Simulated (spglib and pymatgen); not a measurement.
Rh3S4: a form to analyse

```
CELL_PARAMETERS angstrom
      5.20864    -5.40389     0.00000
      5.20864     5.40389     0.00000
     -1.92759     0.00000     5.96184
ATOMIC_POSITIONS crystal
  Rh 0.16044 0.83956 0.00000
  Rh 0.83956 0.16044 0.00000
  Rh 0.00000 0.00000 0.50000
  Rh 0.35011 0.35011 0.05319
  Rh 0.64989 0.64989 0.94681
  Rh 0.78341 0.49143 0.54943
  Rh 0.21659 0.50857 0.45057
  Rh 0.50857 0.21659 0.45057
  Rh 0.49143 0.78341 0.54943
  S  0.85925 0.44069 0.89955
  S  0.14075 0.55931 0.10045
  S  0.55931 0.14075 0.10045
  S  0.44069 0.85925 0.89955
  S  0.11795 0.11795 0.88876
  S  0.88205 0.88205 0.11124
  S  0.03248 0.71580 0.61407
  S  0.96752 0.28420 0.38593
  S  0.28420 0.96752 0.38593
  S  0.71580 0.03248 0.61407
  S  0.58441 0.58441 0.27295
  S  0.41559 0.41559 0.72705
```

Problem. Write the same structure as an XYZ file.

Solution. 
```xyz
21
Lattice="5.2086 -5.4039 0.0000 5.2086 5.4039 0.0000 -1.9276 0.0000 5.9618" Properties=species:S:1:pos:R:3 pbc="T T T"
Rh     5.2086     3.6699     0.0000
Rh     5.2086    -3.6699     0.0000
Rh    -0.9638     0.0000     2.9809
Rh     3.5447     0.0000     0.3171
Rh     4.9450     0.0000     5.6447
Rh     5.5811    -1.5778     3.2756
Rh     2.9086     1.5778     2.6862
Rh     2.9086    -1.5778     2.6862
Rh     5.5811     1.5778     3.2756
S      5.0370    -2.2619     5.3630
S      3.4527     2.2619     0.5989
S      3.4527    -2.2619     0.5989
S      5.0370     2.2619     5.3630
S     -0.4844     0.0000     5.2986
S      8.9741     0.0000     0.6632
S      2.7138     3.6926     3.6610
S      5.7758    -3.6926     2.3009
S      5.7758     3.6926     2.3009
S      2.7138    -3.6926     3.6610
S      5.5618     0.0000     1.6273
S      2.9279     0.0000     4.3346
```

Structure: Materials Project mp-29841, relaxed with DFT. Analysis: spglib and pymatgen, 0.01 Å.
